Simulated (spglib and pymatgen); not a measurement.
**RbSnCl₃ in R3c**

Space group R3c, hexagonal axes (No. 161); a = 7.992 Å, b = 7.992 Å, c = 19.039 Å, α = 90.00°, β = 90.00°, γ = 120.00°

```json
[
 {"atom": "Rb", "site": "6a", "symmetry": "3.", "x": "0.0000", "y": "0.0000", "z": "0.2722"},
 {"atom": "Sn", "site": "6a", "symmetry": "3.", "x": "0.0000", "y": "0.0000", "z": "0.0005"},
 {"atom": "Cl", "site": "18b", "symmetry": "1", "x": "0.2639", "y": "0.3654", "z": "0.0852"}
]
```

Question: Expand the sites to the full conventional cell.

Answer: 30 atoms, in fractional coordinates:

```
atom       x       y       z
----  ------  ------  ------
Rb    0.0000  0.0000  0.2722
Rb    0.0000  0.0000  0.7722
Rb    0.3333  0.6667  0.4389
Rb    0.3333  0.6667  0.9389
Rb    0.6667  0.3333  0.1055
Rb    0.6667  0.3333  0.6055
Sn    0.0000  0.0000  0.0005
Sn    0.0000  0.0000  0.5005
Sn    0.3333  0.6667  0.1672
Sn    0.3333  0.6667  0.6672
Sn    0.6667  0.3333  0.3338
Sn    0.6667  0.3333  0.8338
Cl    0.1015  0.3654  0.5852
Cl    0.1015  0.7361  0.0852
Cl    0.2639  0.3654  0.0852
Cl    0.2639  0.8985  0.5852
Cl    0.3013  0.0694  0.9185
Cl    0.3013  0.2318  0.4185
Cl    0.4348  0.0321  0.2519
Cl    0.4348  0.4028  0.7519
Cl    0.5972  0.0321  0.7519
Cl    0.5972  0.5652  0.2519
Cl    0.6346  0.7361  0.5852
Cl    0.6346  0.8985  0.0852
Cl    0.7682  0.0694  0.4185
Cl    0.7682  0.6987  0.9185
Cl    0.9306  0.2318  0.9185
Cl    0.9306  0.6987  0.4185
Cl    0.9679  0.4028  0.2519
Cl    0.9679  0.5652  0.7519
```

Structure: Materials Project mp-998611, relaxed with DFT. Worked out with spglib and pymatgen to 0.01 Å.
